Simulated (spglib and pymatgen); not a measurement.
# Cs3O in P6₃/mcm

```cif
data_Cs6O2
_chemical_formula_sum 'Cs6 O2'
_space_group_name_H-M_alt 'P63/mcm'
_space_group_IT_number 193
_space_group_name_Hall '-P 6c 2'
_cell_length_a 8.90671
_cell_length_b 8.90671
_cell_length_c 7.43819
_cell_angle_alpha 90.000
_cell_angle_beta 90.000
_cell_angle_gamma 120.000
loop_
_atom_site_label
_atom_site_type_symbol
_atom_site_symmetry_multiplicity
_atom_site_Wyckoff_symbol
_atom_site_fract_x
_atom_site_fract_y
_atom_site_fract_z
_atom_site_occupancy
Cs1 Cs 6 g 0.24515 0.24515 0.75000 1
O1 O 2 b 0.00000 0.00000 0.00000 1
```

Problem. Decompose the zone-centre vibrations into irreducible representations and say which are IR or Raman active.

Solution. Point group 6/mmm, 8 atoms in the primitive cell, 24 modes. Γ = A1g + A2g + B2g + E1g + 2E2g + 2A2u + 2B1u + B2u + 3E1u + 2E2u. Acoustic: A2u + E1u. IR active: A2u + 2E1u. Raman active: A1g + E1g + 2E2g. Silent: A2g + B2g + 2B1u + B2u + 2E2u. (Labels as in phonopy's character tables, standard setting.)

Problem. Which tensor components does the point group allow?

Solution. 
| Item | Result |
|---|---|
| Point group | 6/mmm |
| Centre of inversion | yes |
| Chiral (Sohncke) group | no |
| Spontaneous polarisation | forbidden |
| Dielectric tensor | 2 independent; non-zero ε11, ε22, ε33 |
| Piezoelectric tensor | all zero |
| Elastic tensor | 5 independent; non-zero C11, C12, C13, C22, C23, C33, C44, C55, C66 |

(Cartesian frame: a along x, b in the xy plane; Voigt indices.)

Structure: Materials Project mp-510262, relaxed with DFT. Worked out with spglib and pymatgen to 0.01 Å.
